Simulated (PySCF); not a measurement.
Gas-phase reaction: 2 Si3O3 = 3 SiO2 + 3 Si

Computed with PySCF and rigid-rotor harmonic-oscillator thermochemistry at 1 bar. † marks an energy on the PBE0/def2-TZVP geometry and frequencies; other levels use their own. CCSD(T) freezes the core. 6-31G* has spherical d functions here. Open shells (unrestricted): Si (multiplicity 3); the rest are closed-shell singlets. Spin-orbit splitting is ignored; it lowers the true energy and changes the entropy of Si. B3LYP is the form with VWN-RPA correlation. Si3O3: computed as isolated molecules; such fragments, hydroxides, amides, oligomers or adducts are transient or little studied in the gas. CCSD(T) isn't extrapolated to the basis-set limit. Warning, large T1 diagnostic: SiO2 (CCSD(T)/def2-SVP†).

CCSD(T)/def2-SVP† gives ΔH°(298 K) = 1914 kJ.

Problem. What do B3LYP/6-31G*, PBE/def2-TZVP†, PBE0/def2-SVP† give?

Solution. B3LYP/6-31G*: 1989 kJ; PBE/def2-TZVP†: 1923 kJ; PBE0/def2-SVP†: 2028 kJ. For scale, ΔH°(298 K) is 1914 kJ at this level, 2146 kJ at ωB97M-V/def2-TZVP†, and runs from 1421 to 2216 kJ over the 20 levels computed.
